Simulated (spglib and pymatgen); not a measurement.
Ba$_{3}$Cr$_{2}$MoO$_{9}$: a form to analyse

Space group P6₃/mmc (No. 194); a = b = 5.7972 Å, c = 14.2434 Å, α = β = 90.00°, γ = 120.00°

```json
[
 {"atom": "Ba", "site": "2b", "symmetry": "-6m2", "x": "0.0000", "y": "0.0000", "z": "0.2500"},
 {"atom": "Ba", "site": "4f", "symmetry": "3m.", "x": "0.3333", "y": "0.6667", "z": "0.1022"},
 {"atom": "Cr", "site": "4f", "symmetry": "3m.", "x": "0.6667", "y": "0.3333", "z": "0.1593"},
 {"atom": "Mo", "site": "2a", "symmetry": "-3m.", "x": "0.0000", "y": "0.0000", "z": "0.0000"},
 {"atom": "O", "site": "6h", "symmetry": "mm2", "x": "0.5153", "y": "0.0307", "z": "0.2500"},
 {"atom": "O", "site": "12k", "symmetry": ".m.", "x": "0.3209", "y": "0.1605", "z": "0.0783"}
]
```

Primitive lattice vectors (Å):
```
 5.7972   0.0000   0.0000
-2.8986   5.0205   0.0000
 0.0000   0.0000  14.2434
```

Problem. Compute the reciprocal basis b1, b2, b3 (a_i·b_j = 2π δ_ij).

Solution. rows in 1/Å:
```
1.0838  0.6258  0.0000
0.0000  1.2515  0.0000
0.0000  0.0000  0.4411
```

Zone volume 0.5984 Å⁻³.

Problem. How many irreducible k-points remain of a Γ-centred 6×6×2 mesh, with time reversal?

Solution. 14 of 72.

Problem. Give a standard band path and its points in this reciprocal basis.

Solution. One answer among several that fit: the path of Hinuma et al. (seekpath, lattice type hP2): Γ–M, M–K, K–Γ, Γ–A, A–L, L–H, H–A, L–M, H–K.

```tsv
point	k1	k2	k3
Γ	0.0000	0.0000	0.0000
M	0.5000	0.0000	0.0000
K	0.3333	0.3333	0.0000
A	0.0000	0.0000	0.5000
L	0.5000	0.0000	0.5000
H	0.3333	0.3333	0.5000
```

Structure: Materials Project mp-557755, relaxed with DFT. By spglib and pymatgen, symprec 0.01 Å.
